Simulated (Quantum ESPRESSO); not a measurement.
Li₇Br₃O₂, space group I4/mmm (No. 139):

```
CELL_PARAMETERS angstrom
     -1.99138     1.99138    10.87491
      1.99138    -1.99138    10.87491
      1.99138     1.99138   -10.87491
ATOMIC_POSITIONS crystal
  Li 0.09328 0.59328 0.50000
  Li 0.90672 0.40672 0.50000
  Li 0.59328 0.09328 0.50000
  Li 0.40672 0.90672 0.50000
  Li 0.18102 0.18102 0.00000
  Li 0.81898 0.81898 0.00000
  Li 0.00000 0.00000 0.00000
  Br 0.50000 0.50000 0.00000
  Br 0.68924 0.68924 0.00000
  Br 0.31076 0.31076 0.00000
  O  0.90779 0.90779 0.00000
  O  0.09221 0.09221 0.00000
```
The geometry is a computed Materials Project entry, not a measured one. It is Li7Br3O2 in I4/mmm; whether this form has been observed was not checked. Stability against distortions was not tested. Forces on the atoms reach 0.10 eV/Å at this level.

```csv
site,Wyckoff letter,site symmetry
Li1,g,2mm
Li2,e,4mm
Li3,a,4/mmm
Br1,b,4/mmm
Br2,e,4mm
O,e,4mm
```

Cores are frozen. Against all-electron runs on small test molecules, this scheme's |Vzz| missed by +6 % on Li, −5 % on Br.

### Question
Where does symmetry force the field gradient to vanish or to be axial, and what does a PBE PAW density (pw.x of a modified build of Quantum ESPRESSO, JTH datasets) with the all-electron reconstruction of Petrilli and co-workers give?

### Answer
```tsv
site	by symmetry	Vzz (a.u.)	η_Q
Li1	η is free	-0.064	0.01
Li2	axial, η = 0 (an axis of order 3 or more)	-0.036	0.00
Li3	axial, η = 0 (an axis of order 3 or more)	-0.062	0.00
Br1	axial, η = 0 (an axis of order 3 or more)	0.061	0.00
Br2	axial, η = 0 (an axis of order 3 or more)	under 0.02	–
O	axial, η = 0 (an axis of order 3 or more)	under 0.02	–
```
